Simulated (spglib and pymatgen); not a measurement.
Space group R-3m, hexagonal axes (No. 166); a = b = 3.9893 Å, c = 24.9938 Å, α = β = 90.00°, γ = 120.00°

| atom | site | symmetry | x | y | z |
|---|---|---|---|---|---|
| Ca | 3a | -3m | 0.0000 | 0.0000 | 0.0000 |
| Ga | 6c | 3m | 0.0000 | 0.0000 | 0.4513 |
| As | 6c | 3m | 0.0000 | 0.0000 | 0.2563 |

In the conventional cell, repeated periodically, the Ga atom at (0.0000, 0.0000, 0.4513) of the first cell is replaced by Sc; no atom relaxes.

Task: Which space group has the crystal after this change?

Result: Trigonal, point group 3m (order 6, from 12), Pearson symbol hP15. (No energy is implied.) Sites in one of the equivalent settings:

Space group P3m1 (No. 156); a = b = 3.989 Å, c = 24.994 Å, α = β = 90.00°, γ = 120.00°

```json
[
 {"atom": "Ca", "site": "1a", "symmetry": "3m.", "x": "0.0000", "y": "0.0000", "z": "0.0000"},
 {"atom": "Ga", "site": "1c", "symmetry": "3m.", "x": "0.6667", "y": "0.3333", "z": "0.7846"},
 {"atom": "Ga", "site": "1c", "symmetry": "3m.", "x": "0.6667", "y": "0.3333", "z": "0.8820"},
 {"atom": "As", "site": "1b", "symmetry": "3m.", "x": "0.3333", "y": "0.6667", "z": "0.9229"},
 {"atom": "As", "site": "1a", "symmetry": "3m.", "x": "0.0000", "y": "0.0000", "z": "0.7437"},
 {"atom": "Ca", "site": "1c", "symmetry": "3m.", "x": "0.6667", "y": "0.3333", "z": "0.3333"},
 {"atom": "Ga", "site": "1b", "symmetry": "3m.", "x": "0.3333", "y": "0.6667", "z": "0.1180"},
 {"atom": "Ga", "site": "1b", "symmetry": "3m.", "x": "0.3333", "y": "0.6667", "z": "0.2154"},
 {"atom": "As", "site": "1a", "symmetry": "3m.", "x": "0.0000", "y": "0.0000", "z": "0.2563"},
 {"atom": "As", "site": "1c", "symmetry": "3m.", "x": "0.6667", "y": "0.3333", "z": "0.0771"},
 {"atom": "Ca", "site": "1b", "symmetry": "3m.", "x": "0.3333", "y": "0.6667", "z": "0.6667"},
 {"atom": "Sc", "site": "1a", "symmetry": "3m.", "x": "0.0000", "y": "0.0000", "z": "0.4513"},
 {"atom": "Ga", "site": "1a", "symmetry": "3m.", "x": "0.0000", "y": "0.0000", "z": "0.5487"},
 {"atom": "As", "site": "1c", "symmetry": "3m.", "x": "0.6667", "y": "0.3333", "z": "0.5896"},
 {"atom": "As", "site": "1b", "symmetry": "3m.", "x": "0.3333", "y": "0.6667", "z": "0.4104"}
]
```

Coordinates from mp-1070099 of the Materials Project (computed, not measured). By spglib and pymatgen, symprec 0.01 Å.
